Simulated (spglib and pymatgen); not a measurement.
The cell below is in an arbitrary setting: basis, origin, orientation and order of atoms are not standard.

```cif
data_K2Se4Tl2
_chemical_formula_sum 'K2 Se4 Tl2'
_space_group_name_H-M_alt 'P 1'
_space_group_IT_number 1
_cell_length_a 6.76859
_cell_length_b 6.76860
_cell_length_c 13.34906
_cell_angle_alpha 120.467
_cell_angle_beta 150.849
_cell_angle_gamma 73.883
loop_
_space_group_symop_operation_xyz
  'x, y, z'
loop_
_atom_site_label
_atom_site_type_symbol
_atom_site_fract_x
_atom_site_fract_y
_atom_site_fract_z
_atom_site_occupancy
K1 K 0.59263 0.42678 0.63904 1
K2 K 0.59263 0.92678 0.13904 1
Se1 Se 0.59263 0.35318 0.06544 1
Se2 Se 0.59263 0.00038 0.71264 1
Se3 Se 0.94543 0.50038 0.56544 1
Se4 Se 0.23983 0.85318 0.21264 1
Tl1 Tl 0.09263 0.92678 0.63904 1
Tl2 Tl 0.09263 0.42678 0.13904 1
```

### Question
Determine the space group and list the independent atoms.

### Answer
Tetragonal, point group 4/mmm, Pearson symbol tI16; the primitive cell holds 8 atoms. Sites, in one of the equivalent choices of origin:

Space group I4/mcm (No. 140); a = b = 8.1358 Å, c = 7.1325 Å, α = β = γ = 90.00°

| atom | site | symmetry | x | y | z |
|---|---|---|---|---|---|
| K | 4a | 422 | 0.0000 | 0.0000 | 0.2500 |
| Tl | 4b | -42m | 0.0000 | 0.5000 | 0.2500 |
| Se | 8h | m.2m | 0.3236 | 0.1764 | 0.0000 |

Structure: Materials Project mp-1211225, relaxed with DFT. (spglib and pymatgen; tolerance 0.01 Å.)
